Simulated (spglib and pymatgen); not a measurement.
Film: Li6FeCl8, Fm-3m (No. 225), a = b = c = 10.3221 Å, α = β = γ = 90.00°.

Substrate: GaAs, F-43m (No. 216), a = b = c = 5.7502 Å, α = β = γ = 90.00°; face (111).

How well do low-index faces of Li6FeCl8 match GaAs (111)? Give a small common cell within about 3 % in length and 1 % in angle.

Several could match; the one computed here: lattice matching after Zur and McGill, cells up to 250 Å², about 3 % in length and 1 % in angle, strain as put on the film; geometry alone, chemistry at the interface ignored.

```
film face  film meshes  substrate meshes  area (Å²)  side 1 (Å)  side 2 (Å)  angle (°)  strain 1 (%)  strain 2 (%)
---------  -----------  ----------------  ---------  ----------  ----------  ---------  ------------  ------------
(001)             none                 –          –           –           –          –             –             –
(110)             none                 –          –           –           –          –             –             –
(111)                4                13      186.1       14.66       14.66       60.0          +0.4          +0.4
(211)             none                 –          –           –           –          –             –             –
```

GaAs: Structure: Materials Project mp-2534, relaxed with DFT.

Coordinates from mp-28828 of the Materials Project (computed, not measured). (spglib and pymatgen; tolerance 0.01 Å.)
